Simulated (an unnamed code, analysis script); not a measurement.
# MnAu4: energy against the total moment, part 2 of 2

Wanted: E(M), the field that holds each moment, and the spin susceptibility of MnAu4.

unnamed code; PBE, PAW set soft_2.

So far. Step 3 (Denser mesh): The run ends ferromagnetic, with a net moment of 4.13 μB a cell, against 4.14 μB on the first mesh. Step 4 (The non-magnetic reference): The free collinear run lies 2148 meV below it.

**6. Total moment fixed at 0.556 μB**

Level of this step: unnamed-code DFT, collinear, total moment fixed by two Fermi levels; PBE, PAW default (unnamed code).

Two Fermi levels, one a spin, hold the total moment exactly, which reaches states that a free run would leave.

Contents of input.yaml:

```yaml
crystal:
  lattice:
    - [-3.2652766479, 3.2652766479, 2.0010586799]
    - [3.2652766479, -3.2652766479, 2.0010586799]
    - [3.2652766479, 3.2652766479, -2.0010586799]
  atoms:
    - { symbol: Mn, position: [0.0, 0.0, 0.0], spin: 0.556 }
    - { symbol: Au, position: [0.60154496, 0.79538826, 0.39693323] }
    - { symbol: Au, position: [0.79538826, 0.39845504, 0.1938433] }
    - { symbol: Au, position: [0.20461174, 0.60154496, 0.8061567] }
    - { symbol: Au, position: [0.39845504, 0.20461174, 0.60306677] }
magnetization:
  spin_polarized: true
  initial_magnetization: 0.556
  spin_locking: { lock_magnetization: hard }
kpoints:
  mp_grid: { grid: [11, 11, 11] }
hamiltonian:
  xc: pbe
scf:
  occupations: { method: fermi_dirac, width: 0.05 }
  max_iter: 120
  convergence: { dr2_threshold: 1.0e-08 }
basis:
  ecutwfc: 420.0
```

Run with:

```bash
> dft run input.yaml --threads 1 --pin off --max-ram 2560MiB --backend cpu --events-out ev --progress --plain --runs-dir out
```

Numbers of over 12 decimals in the logs are rounded to 6 here.

The log of the run:

```text
Engine: dft, aarch64-unknown-linux-gnu
Pseudopotentials: kind: paw
Pseudopotential: Mn, paw, valence charge 15, recommended cutoff 420 eV (normal), Mn.paw
Pseudopotential: Au, paw, valence charge 19, recommended cutoff 420 eV (normal), Au.paw
Functional definition: PBE
  parameter kappa = 0.804
  parameter beta = 0.066725
  exchange = pbe_x(kappa = kappa, mu = beta*pi^2/3)
  correlation = pbe_c(beta = beta)
Crystal: 5 atoms, lattice volume = 85.341 Å³
Basis set: ecut = 420 eV, 1671 PW (Γ)
Bands: 55, of which v1, the nominal top of the filled ones, is band 46 counted from 1 (45 counted from 0)
Symmetry: 8 space group operations
Space group: I4/m (ITA 87), of the structure as read, at distance tolerance 4.4e-5 Å
Magnetic group: BNS 87.75 (UNI 735), of the structure as read, at distance tolerance 4.4e-5 Å
k-points: 186 of 1331
Non-local potential: Mn, projectors of the file, l = 0: 3, l = 1: 2, l = 2: 3, l = 3: 1
Non-local potential: Au, projectors of the file, l = 0: 3, l = 1: 2, l = 2: 2, l = 3: 1
PAW form: soft (Blöchl's): semilocal exchange-correlation on the pseudo side does not see the compensation charge
PAW one-centre angular grid: Mn, 590 points (default); XC on 64 Gauss nodes
PAW one-centre angular grid: Au, 590 points (default); XC on 64 Gauss nodes
Initial density: superposition of atomic densities (chi_scale 0.1, normalization cell, long waves kept (reshape's long-wave potential 0.01 eV rms))
Starting moments: Σ|m| = 0.556 μB on 1 of 5 sites
Initial wavefunctions: pseudopotential atomic-orbital guess
Functional: x = pbe(κ = 0.804, μ = 0.219515), c = pbe(β = 0.066725)
SCF iter   1: F=—  HF=-56498.957993 eV  |F-HF|=—  |Δ(HF+E_count)|=         —  Δρ=1.43e-1 (↑1.43e-1 ↓9.83e-2)  dr2=7.85e1  dr2_m=5.57e-1  M=0.556 μB ∫|m|=1.569 μB  β_m=0.30  ethr=3.10e-3  ⟨swp⟩=5.1  Hψ=63407  notcnv=0  defer=149
preconditioner: auto → Kerker (q_TF=auto, 2.758 Å⁻¹)  [metal: Δε(μ)=0.001 eV  Ē_g=7.246 eV  σ=0.050 eV  W_gap=0.01  n_scr=36 (ndim 8)  ℏωp=28.7 eV  f_vac=0.000  D(μ)=12.42/eV (n_scr^D=190)]
spin=Collinear: Kerker preconditioning applied to the charge; magnetization (m = ρ↑ − ρ↓) channel mixes plain (no charge-response kernel on spin).
SCF iter   2: F=—  HF=-56497.369366 eV  |F-HF|=—  |Δ(HF+E_count)|=    1.59e0  Δρ=4.95e-2 (↑4.95e-2 ↓4.43e-2)  dr2=1.69e1  dr2_m=5.76e-2  M=0.556 μB ∫|m|=1.093 μB  β_m=0.38  ethr=3.10e-3  ⟨swp⟩=3.3  Hψ=44352  notcnv=0  defer=752
SCF iter   3: F=—  HF=-56495.246822 eV  |F-HF|=—  |Δ(HF+E_count)|=    2.12e0  Δρ=2.13e-2 (↑2.13e-2 ↓2.04e-2)  dr2=3.94e0  dr2_m=4.10e-2  M=0.556 μB ∫|m|=1.092 μB  β_m=0.48  ethr=3.10e-3  ⟨swp⟩=2.2  Hψ=35126  notcnv=0  defer=756
SCF iter   4: F=—  HF=-56494.271218 eV  |F-HF|=—  |Δ(HF+E_count)|=   9.76e-1  Δρ=1.55e-2 (↑1.55e-2 ↓1.45e-2)  dr2=4.46e-1  dr2_m=3.95e-2  M=0.556 μB ∫|m|=1.193 μB  β_m=0.72  ethr=3.10e-3  ⟨swp⟩=2.4  Hψ=28388  notcnv=0  defer=760
[...]
SCF iter   7: F=—  HF=-56494.692992 eV  |F-HF|=—  |Δ(HF+E_count)|=   9.99e-3  Δρ=2.58e-3 (↑2.50e-3 ↓2.58e-3)  dr2=1.55e-2  dr2_m=1.52e-3  M=0.556 μB ∫|m|=1.533 μB  β_m=0.97  ethr=4.62e-5  ⟨swp⟩=2.1  Hψ=32124  notcnv=0  defer=730
SCF iter   8: F=—  HF=-56494.696250 eV  |F-HF|=—  |Δ(HF+E_count)|=   3.26e-3  Δρ=1.89e-3 (↑1.66e-3 ↓1.89e-3)  dr2=5.57e-4  dr2_m=2.23e-3  M=0.556 μB ∫|m|=1.496 μB  β_m=0.98  ethr=1.70e-5  ⟨swp⟩=2.0  Hψ=38694  notcnv=0  defer=730
SCF iter   9: F=—  HF=-56494.700033 eV  |F-HF|=—  |Δ(HF+E_count)|=   3.78e-3  Δρ=2.04e-3 (↑1.88e-3 ↓2.04e-3)  dr2=9.11e-4  dr2_m=2.71e-3  M=0.556 μB ∫|m|=1.453 μB  β_m=0.98  ethr=6.12e-7  ⟨swp⟩=2.0  Hψ=37059  notcnv=0  defer=728
SCF iter  10: F=-56494.704250 eV  HF=-56494.705870 eV  |F-HF|=1.62e-3  |Δ(HF+E_count)|=   5.84e-3  Δρ=2.50e-3 (↑1.41e-3 ↓2.50e-3)  dr2=2.00e-3  dr2_m=2.76e-3  M=0.556 μB ∫|m|=1.382 μB  β_m=0.99  ethr=6.12e-7  ⟨swp⟩=2.7  Hψ=38681  notcnv=0  defer=728
[...]
SCF iter  48: F=—  HF=-56494.755275 eV  |F-HF|=—  |Δ(HF+E_count)|=         —  Δρ=2.20e-5 (↑1.73e-5 ↓2.20e-5)  dr2=1.48e-7  dr2_m=2.77e-7  M=0.556 μB ∫|m|=1.552 μB  ethr=4.78e-9  ⟨swp⟩=2.0  Hψ=36063  notcnv=0  defer=726
Mixer restart at iter 48: flushing history
SCF iter  49: F=—  HF=-56494.755275 eV  |F-HF|=—  |Δ(HF+E_count)|=         —  Δρ=3.10e-5 (↑3.10e-5 ↓1.95e-5)  dr2=6.42e-7  dr2_m=3.83e-7  M=0.556 μB ∫|m|=1.554 μB  β_m=1.00  ethr=4.78e-10  ⟨swp⟩=4.6  Hψ=58604  notcnv=0  defer=678
SCF iter  50: F=—  HF=-56494.755275 eV  |F-HF|=—  |Δ(HF+E_count)|=   2.13e-7  Δρ=2.62e-5 (↑2.04e-5 ↓2.62e-5)  dr2=9.82e-7  dr2_m=1.07e-7  M=0.556 μB ∫|m|=1.554 μB  β_m=0.98  ethr=4.78e-10  ⟨swp⟩=2.0  Hψ=39625  notcnv=0  defer=679
SCF iter  51: F=—  HF=-56494.755275 eV  |F-HF|=—  |Δ(HF+E_count)|=   1.83e-7  Δρ=1.77e-5 (↑1.77e-5 ↓1.32e-5)  dr2=2.35e-7  dr2_m=9.86e-8  M=0.556 μB ∫|m|=1.553 μB  β_m=0.93  ethr=4.78e-10  ⟨swp⟩=2.1  Hψ=36300  notcnv=0  defer=677
SCF iter  52: F=—  HF=-56494.755275 eV  |F-HF|=—  |Δ(HF+E_count)|=   6.54e-8  Δρ=7.47e-6 (↑5.27e-6 ↓7.47e-6)  dr2=1.02e-8  dr2_m=2.88e-8  M=0.556 μB ∫|m|=1.553 μB  β_m=0.97  ethr=2.58e-10  ⟨swp⟩=2.0  Hψ=36240  notcnv=0  defer=679
SCF iter  53: F=—  HF=-56494.755275 eV  |F-HF|=—  |Δ(HF+E_count)|=   2.89e-8  Δρ=7.09e-6 (↑7.09e-6 ↓4.16e-6)  dr2=9.16e-8  dr2_m=4.68e-9  M=0.556 μB ∫|m|=1.553 μB  β_m=0.97  ethr=1.12e-11  ⟨swp⟩=2.3  Hψ=37915  notcnv=0  defer=679
SCF iter  54: F=—  HF=-56494.755275 eV  |F-HF|=—  |Δ(HF+E_count)|=  6.84e-10  Δρ=3.98e-6 (↑3.98e-6 ↓2.48e-6)  dr2=3.50e-8  dr2_m=9.88e-10  M=0.556 μB ∫|m|=1.553 μB  β_m=0.94  ethr=1.12e-11  ⟨swp⟩=2.0  Hψ=36213  notcnv=0  defer=679
SCF iter  55: F=—  HF=-56494.755275 eV  |F-HF|=—  |Δ(HF+E_count)|=   3.80e-9  Δρ=5.26e-7 (↑4.79e-7 ↓5.26e-7)  dr2=1.64e-10  dr2_m=1.51e-10  M=0.556 μB ∫|m|=1.553 μB  β_m=0.97  ethr=1.12e-11  ⟨swp⟩=2.0  Hψ=36271  notcnv=0  defer=679
SCF iter  56: F=-56494.755275 eV  HF=-56494.755275 eV  |F-HF|=2.91e-11  |Δ(HF+E_count)|=  1.46e-11  Δρ=2.42e-7 (↑1.40e-7 ↓2.42e-7)  dr2=4.85e-11  dr2_m=5.11e-12  M=0.556 μB ∫|m|=1.553 μB  ethr=1.00e-12  ⟨swp⟩=1.0  Hψ=57914  notcnv=0
SCF 1 converged in 56 iterations: F = -56494.755275 eV  dr2 = 4.85e-11
[...]
Symmetry: 2 space group operations
k-points: 666 of 1331
[...]
Starting moments: Σ|m| = 0.556 μB on 1 of 5 sites; this step starts from the density that it was given
```

The job ended after 13 min (1 thread of Arm Neoverse V1, shared host; peak memory 2.4 GiB).

The run was cut off at the time left to it in the session, and no result is taken from it.

**7. Total moment fixed at 1.111 μB**

Edit input.yaml of step 6 so:

```diff
@@ -6,3 +6,3 @@
   atoms:
-    - { symbol: Mn, position: [0.0, 0.0, 0.0], spin: 0.556 }
+    - { symbol: Mn, position: [0.0, 0.0, 0.0], spin: 1.111 }
     - { symbol: Au, position: [0.60154496, 0.79538826, 0.39693323] }
@@ -13,3 +13,3 @@
   spin_polarized: true
-  initial_magnetization: 0.556
+  initial_magnetization: 1.111
   spin_locking: { lock_magnetization: hard }
```

The log of the run:

```text
[...]
Crystal: 5 atoms, lattice volume = 85.341 Å³
Basis set: ecut = 420 eV, 1671 PW (Γ)
Bands: 56, of which v1, the nominal top of the filled ones, is band 46 counted from 1 (45 counted from 0)
Symmetry: 8 space group operations
[...]
k-points: 186 of 1331
[...]
Starting moments: Σ|m| = 1.111 μB on 1 of 5 sites
[...]
Per-site moments (μB) at R_I (Å): [(1.585006, 1.178713), (-0.073867, 1.175107), (-0.073867, 1.175107), (-0.073867, 1.175107), (-0.073867, 1.175107)]
Free energy (F): -56494.904401 eV
[...]
Internal energy: -56494.871252 eV  (E = F + TS)
E sigma→0 (E₀):  -56494.887826 eV
Entropy (-TS):   -0.033148 eV (-6.630 meV/atom)
Fermi energy:    18.936857 (↑ 18.476996, ↓ 19.396719) eV
[...]
[key lines of the parts left out:]
SCF converged after 44 iterations
Magnetization: 1.1110 μB (46.0555 up, 44.9445 down)
```

Elapsed: 8.4 min, on 1 thread; peak memory 1.7 GiB.

The energy is -508 meV from the state without spin, and the largest site carries 1.59 μB.

**8. Total moment fixed at 2.778 μB**

Edit input.yaml of step 7 so:

```diff
@@ -6,3 +6,3 @@
   atoms:
-    - { symbol: Mn, position: [0.0, 0.0, 0.0], spin: 1.111 }
+    - { symbol: Mn, position: [0.0, 0.0, 0.0], spin: 2.778 }
     - { symbol: Au, position: [0.60154496, 0.79538826, 0.39693323] }
@@ -13,3 +13,3 @@
   spin_polarized: true
-  initial_magnetization: 1.111
+  initial_magnetization: 2.778
   spin_locking: { lock_magnetization: hard }
```

The log of the run:

```text
[...]
Crystal: 5 atoms, lattice volume = 85.341 Å³
Basis set: ecut = 420 eV, 1671 PW (Γ)
Bands: 57, of which v1, the nominal top of the filled ones, is band 46 counted from 1 (45 counted from 0)
Symmetry: 8 space group operations
[...]
k-points: 186 of 1331
[...]
Starting moments: Σ|m| = 2.778 μB on 1 of 5 sites
[...]
Per-site moments (μB) at R_I (Å): [(3.445692, 1.178713), (-0.100698, 1.175107), (-0.100698, 1.175107), (-0.100698, 1.175107), (-0.100698, 1.175107)]
Free energy (F): -56495.992630 eV
[...]
Internal energy: -56495.969861 eV  (E = F + TS)
E sigma→0 (E₀):  -56495.981245 eV
Entropy (-TS):   -0.022769 eV (-4.554 meV/atom)
Fermi energy:    19.063128 (↑ 18.303892, ↓ 19.822364) eV
[...]
[key lines of the parts left out:]
SCF converged after 13 iterations
Magnetization: 2.7780 μB (46.8890 up, 44.1110 down)
```

Run time: 3 min. Hardware: 1 thread; peak memory 1.6 GiB.

The energy is -1596 meV from the state without spin, and the largest site carries 3.45 μB, while atom no. 2 (Au) stands against the total with -0.10 μB.

**9. Total moment fixed at 5 μB**

Edit input.yaml of step 8 so:

```diff
@@ -6,3 +6,3 @@
   atoms:
-    - { symbol: Mn, position: [0.0, 0.0, 0.0], spin: 2.778 }
+    - { symbol: Mn, position: [0.0, 0.0, 0.0], spin: 5.0 }
     - { symbol: Au, position: [0.60154496, 0.79538826, 0.39693323] }
@@ -13,3 +13,3 @@
   spin_polarized: true
-  initial_magnetization: 2.778
+  initial_magnetization: 5.0
   spin_locking: { lock_magnetization: hard }
```

The log of the run:

```text
[...]
Crystal: 5 atoms, lattice volume = 85.341 Å³
Basis set: ecut = 420 eV, 1671 PW (Γ)
Bands: 58, of which v1, the nominal top of the filled ones, is band 46 counted from 1 (45 counted from 0)
Symmetry: 8 space group operations
[...]
k-points: 186 of 1331
[...]
Starting moments: Σ|m| = 5 μB on 1 of 5 sites
[...]
Per-site moments (μB) at R_I (Å): [(4.233391, 1.178713), (0.123661, 1.175107), (0.123661, 1.175107), (0.123661, 1.175107), (0.123661, 1.175107)]
Free energy (F): -56496.336420 eV
[...]
Internal energy: -56496.322311 eV  (E = F + TS)
E sigma→0 (E₀):  -56496.329366 eV
Entropy (-TS):   -0.014109 eV (-2.822 meV/atom)
Fermi energy:    19.129870 (↑ 19.602943, ↓ 18.656797) eV
[...]
[key lines of the parts left out:]
SCF converged after 12 iterations
Magnetization: 5.0000 μB (48.0000 up, 43.0000 down)
```

It took 2 min on 1 thread; peak memory 1.2 GiB.

The energy is -1940 meV from the state without spin, and the largest site carries 4.23 μB.

The other 5 runs of this kind were made alike; their results stand in the table below.

**10. No field, tight threshold**

A field gives a second route to the same curve. A thousand tesla shift each spin by 58 meV, and the threshold is tightened so that small induced moments are resolved.

Edit input.yaml of step 9 so:

```diff
@@ -6,3 +6,3 @@
   atoms:
-    - { symbol: Mn, position: [0.0, 0.0, 0.0], spin: 5.0 }
+    - { symbol: Mn, position: [0.0, 0.0, 0.0], spin: 4.01 }
     - { symbol: Au, position: [0.60154496, 0.79538826, 0.39693323] }
@@ -13,4 +13,2 @@
   spin_polarized: true
-  initial_magnetization: 5.0
-  spin_locking: { lock_magnetization: hard }
 kpoints:
@@ -22,3 +20,3 @@
   max_iter: 120
-  convergence: { dr2_threshold: 1.0e-08 }
+  convergence: { dr2_threshold: 1.0e-10 }
 basis:
```

The log of the run:

```text
[...]
Crystal: 5 atoms, lattice volume = 85.341 Å³
Basis set: ecut = 420 eV, 1671 PW (Γ)
Bands: 58, of which v1, the nominal top of the filled ones, is band 46 counted from 1 (45 counted from 0)
Symmetry: 8 space group operations
[...]
k-points: 186 of 1331
[...]
Starting moments: Σ|m| = 4.01 μB on 1 of 5 sites
[...]
Absolute magnetization: 4.5154 μB (∫|ρ↑−ρ↓|, with the PAW one-centre terms)
[...]
Per-site moments (μB) at R_I (Å): [(4.013986, 1.178713), (0.025971, 1.175107), (0.025971, 1.175107), (0.025971, 1.175107), (0.025971, 1.175107)]
Free energy (F): -56496.545109 eV
[...]
Internal energy: -56496.532224 eV  (E = F + TS)
E sigma→0 (E₀):  -56496.538667 eV
Entropy (-TS):   -0.012884 eV (-2.577 meV/atom)
Fermi energy:    19.036615 eV
[...]
[key lines of the parts left out:]
SCF converged after 15 iterations
Magnetization: 4.1336 μB (47.5668 up, 43.4332 down)
```

The job ended after 2.4 min (1 thread; peak memory 1.2 GiB).

The net moment is 4.13 μB a cell.

**11. Field of 1500 T**

Edit input.yaml of step 10 so:

```diff
@@ -13,2 +13,3 @@
   spin_polarized: true
+  magnetic_field: 1500.0
 kpoints:
```

The log of the run:

```text
[...]
Crystal: 5 atoms, lattice volume = 85.341 Å³
Basis set: ecut = 420 eV, 1671 PW (Γ)
Bands: 58, of which v1, the nominal top of the filled ones, is band 46 counted from 1 (45 counted from 0)
Symmetry: 8 space group operations
[...]
k-points: 186 of 1331
[...]
Starting moments: Σ|m| = 4.01 μB on 1 of 5 sites
[...]
Absolute magnetization: 4.5642 μB (∫|ρ↑−ρ↓|, with the PAW one-centre terms)
[...]
Per-site moments (μB) at R_I (Å): [(4.058633, 1.178713), (0.042531, 1.175107), (0.042531, 1.175107), (0.042531, 1.175107), (0.042531, 1.175107)]
Free energy (F): -56496.910654 eV
[...]
Internal energy: -56496.896926 eV  (E = F + TS)
E sigma→0 (E₀):  -56496.903790 eV
Entropy (-TS):   -0.013728 eV (-2.746 meV/atom)
Fermi energy:    19.042011 eV
[...]
[key lines of the parts left out:]
SCF converged after 15 iterations
Magnetization: 4.2885 μB (47.6443 up, 43.3557 down)
```

It took 2.1 min on 1 thread; peak memory 1.2 GiB.

The net moment is 4.29 μB a cell.

2 more runs differ from these in the same keys alone and are tabled below.

**12. E(M) and M(B)**

Table of energy less the state without spin by total moment:

```
total moment (μB/cell)  energy less the state without spin (meV/cell)
                  0.00                                              0
                  1.11                                           -508
                  1.67                                           -775
                  2.22                                          -1150
                  2.78                                          -1596
                  3.33                                          -1956
                  3.89                                          -2131
                  4.44                                          -2121
                  5.00                                          -1940
```

The field that holds a moment is half the difference of the two Fermi levels over μB.

The field that holds the moment by total moment:

```
total moment (μB/cell)  field that holds the moment (T)
                  1.11                            -7945
                  1.67                            -8779
                  2.22                           -14069
                  2.78                           -13116
                  3.33                            -8619
                  3.89                            -2506
                  4.44                             3025
                  5.00                             8173
```

Site moments:

```
total (μB)  Mn no. 1 (μB)  Au no. 2 (μB)  Au no. 3 (μB)  Au no. 4 (μB)  Au no. 5 (μB)
     1.111          1.585        -0.0739        -0.0739        -0.0739        -0.0739
     1.667          2.174        -0.0801        -0.0801        -0.0801        -0.0801
     2.222          2.993        -0.1197        -0.1197        -0.1197        -0.1197
     2.778          3.446        -0.1007        -0.1007        -0.1007        -0.1007
     3.333          3.737         -0.057         -0.057         -0.057         -0.057
     3.889          3.939       -3.00e-4       -3.00e-4       -3.00e-4       -3.00e-4
     4.444            4.1         0.0598         0.0598         0.0598         0.0598
         5          4.233         0.1237         0.1237         0.1237         0.1237
```

Total moment against field:

```
field (T)  total moment (μB/cell)
        0                    4.13
      300                    4.16
      600                    4.19
     1500                    4.29
```

The curve is far from quadratic already at the first moment, so no Stoner or Landau analysis is made.

**13. What came out**

* state of the free run: ferromagnetic
* net moment of the free run: 4.13 μB
* energy of the free run from the state without spin: -2148 meV a cell
* lowest of the fixed moments tried: M = 3.889 μB, -2131 meV
* dM/dB between 0 and 300 T: 0.0997 μB a cell per 1000 T

At this level the system is magnetic: the free run keeps 4.01 μB on the largest site. No other order was typed. The free run, at 4.13 μB, lies 2148 meV under the state without spin and so below every fixed moment tried: the minimum falls between two of them. Among the fixed moments, E(M) falls 2131 meV below the state without spin and is lowest near 3.889 μB on this grid. The field acts on spins alone. The 13 fixed-moment and field runs took 49 min of wall time, added up. Energies are free energies at a smearing of 0.05 eV, and with partly filled levels differences shift, at times strongly, as the smearing goes to zero.

[Logs and program files are shortened in this print: banners, set-up blocks, solver, clock and traceback lines can be left out without a mark of their own.]

[Logs are printed without paths, hosts, clocks, repeated set-up lines and the standing remarks that a program may print on its own settings, such as how far it seeks lower states.]

[Hosts, paths, dates, database ids (printed as entryN), source tags and the programs' standing remarks are cut or masked in the printed files.]
